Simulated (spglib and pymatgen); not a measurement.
**LiMg3: a form to analyse**

This cell was written in a non-standard basis with a shifted origin.

```
CELL_PARAMETERS angstrom
      3.16986     5.04986     5.40973
      0.00000     5.04986     0.00000
      0.00000    -5.04986     5.40973
ATOMIC_POSITIONS crystal
  Li 0.61996 0.72280 0.16081
  Mg 0.11996 0.38461 0.82262
  Mg 0.11996 0.22337 0.16138
  Mg 0.61996 0.88925 0.82726
```

Question: Find the space group, the conventional cell and the occupied Wyckoff positions.

Answer: Orthorhombic, point group mm2, Pearson symbol oP4; the primitive cell holds 4 atoms. Sites, in one of the equivalent choices of origin:

Space group Pmm2 (No. 25); a = 3.1699 Å, b = 5.0499 Å, c = 5.4097 Å, α = 90.00°, β = 90.00°, γ = 90.00°

| atom | site | symmetry | x | y | z |
|---|---|---|---|---|---|
| Li | 1c | mm2 | 0.5000 | 0.0000 | 0.1678 |
| Mg | 1a | mm2 | 0.0000 | 0.0000 | 0.6684 |
| Mg | 1b | mm2 | 0.0000 | 0.5000 | 0.3296 |
| Mg | 1d | mm2 | 0.5000 | 0.5000 | 0.8342 |

The structure is the DFT-relaxed one (GGA, GGA+U or r2SCAN) of Materials Project entry mp-1016222. Analysis: spglib and pymatgen, 0.01 Å.
